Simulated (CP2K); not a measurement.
CP2K 2026.2, DFT, PBE, Gaussian and plane waves, DZVP-MOLOPT bases, GTH-PBE potentials: CaCl2, atoms displaced (from the phase in space group 136, mp-22904) (Cl4Ca2), 6 atoms. Basis and mesh were picked for this test and aren't claimed converged.

```
Quantity                                                                    Value
-----------------------------  --------------------------------------------------
cell                                              6.41, 6.41, 4.18 Å; 90, 90, 90°
distance to the nearest atom                                       2.69 to 2.74 Å
task                                                                          scf
basis                          Cl=DZVP-MOLOPT-SR-GTH-q7 Ca=DZVP-MOLOPT-SR-GTH-q10
GLOBAL/RUN_TYPE                                                      ENERGY_FORCE
GLOBAL/PRINT_LEVEL                                                            LOW
QS/METHOD                                                                     GPW
QS/EPS_DEFAULT                                                              1e-12
MGRID/CUTOFF                                                               400 Ry
MGRID/REL_CUTOFF                                                            50 Ry
SCF/SCF_GUESS                                                              ATOMIC
SCF/EPS_SCF                                                                 1e-06
SCF/MAX_SCF                                                                   150
SCF/DIAGONALIZATION/ALGORITHM                                            STANDARD
KPOINTS/SCHEME                                               MONKHORST-PACK 2 2 4
KPOINTS/GAMMA_CENTERED                                                          T
GLOBAL/PREFERRED_DIAG_LIBRARY                                      ELPA (default)
MGRID/NGRIDS                                                          4 (default)
basis functions                                                                80
```

Settings of this run: SCF/MIXING/METHOD = KERKER_MIXING, SCF/MIXING/ALPHA = 0.4, SCF/MIXING/NBUFFER = 8, SCF/MIXING/BETA = 0.5; 2 ranks.

```tsv
step	method	convergence	change of energy (Ha)
1	NoMix/Diag.	2.03212820	-1.34E+02
2	Kerker/Diag.	0.05326796	1.42E+00
3	Kerker/Diag.	0.01535330	-8.96E-01
4	Kerker/Diag.	0.00427223	-3.04E-01
5	Kerker/Diag.	0.00208736	-1.08E-01
6	Kerker/Diag.	0.00123680	-4.10E-02
7	Kerker/Diag.	0.00087163	-1.65E-02
8	Kerker/Diag.	0.00059866	-6.83E-03
9	Kerker/Diag.	0.00040664	-2.81E-03
10	Kerker/Diag.	0.00027489	-1.10E-03
11	Kerker/Diag.	0.00018549	-3.67E-04
12	Kerker/Diag.	0.00012511	-6.79E-05
13	Kerker/Diag.	0.00008442	4.15E-05
14	Kerker/Diag.	0.00005701	7.04E-05
15	Kerker/Diag.	0.00003854	6.80E-05
16	Kerker/Diag.	0.00002609	5.56E-05
17	Kerker/Diag.	0.00001769	4.20E-05
18	Kerker/Diag.	0.00001202	3.04E-05
19	Kerker/Diag.	0.00000818	2.14E-05
20	Kerker/Diag.	0.00000557	1.47E-05
21	Kerker/Diag.	0.00000381	1.01E-05
22	Kerker/Diag.	0.00000261	6.79E-06
23	Kerker/Diag.	0.00000179	4.56E-06
24	Kerker/Diag.	0.00000123	3.05E-06
25	Kerker/Diag.	0.00000085	2.04E-06
```

It converged after 25 SCF steps.

### Question
Which change of one setting makes this cycle converge in far fewer steps?

### Answer
One answer among several that fit: SCF/MIXING/METHOD = PULAY_MIXING (10 SCF steps) or SCF/MIXING/METHOD = BROYDEN_MIXING (12 SCF steps), all else kept. The other changes of this size gave: SCF/MIXING/METHOD = MULTISECANT_MIXING (not converged). The first change moves the result by: energy under 0.001 meV/atom, forces (largest component) 0.0046 meV/Å. Counts are of single runs.
